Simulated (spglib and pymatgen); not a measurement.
Simulated powder pattern, Cu Kα1, λ = 1.54056 Å (kinematic, ideal powder, no thermal factors, no anomalous dispersion; the 14 strongest lines at most, above 1 %, up to 2θ = 90°):

| 2θ (°) | I/Imax (%) |
|---|---|
| 20.60 | 18 |
| 26.39 | 75 |
| 29.29 | 49 |
| 29.46 | 32 |
| 32.84 | 41 |
| 33.00 | 100 |
| 39.21 | 16 |
| 45.25 | 20 |
| 45.49 | 16 |
| 47.12 | 25 |
| 49.69 | 28 |
| 52.05 | 25 |
| 54.34 | 14 |
| 74.73 | 19 |

**Question.** Which structure gives this pattern?
A) MnTl2GeTe4, I-42m (No. 121), a = b = 8.6174 Å, c = 6.9822 Å, α = β = γ = 90.00°
B) MnTl2SnTe4, I-42m (No. 121), a = b = 8.6794 Å, c = 7.1009 Å, α = β = γ = 90.00°
C) Tl2HgGeTe4, I-42m (No. 121), a = b = 8.5978 Å, c = 7.2073 Å, α = β = γ = 90.00°
D) Tl2CdGeTe4, I-42m (No. 121), a = b = 8.6166 Å, c = 7.1863 Å, α = β = γ = 90.00°

**Answer.** A, MnTl2GeTe4, I-42m (No. 121), a = b = 8.6174 Å, c = 6.9822 Å, α = β = γ = 90.00°

Other candidates: Tl2HgGeTe4, DFT-relaxed, Materials Project mp-569246; MnTl2SnTe4, DFT-relaxed, Materials Project mp-569859; Tl2CdGeTe4, DFT-relaxed, Materials Project mp-568890.

Coordinates from mp-638590 of the Materials Project (computed, not measured). Analysis: spglib and pymatgen, 0.01 Å.
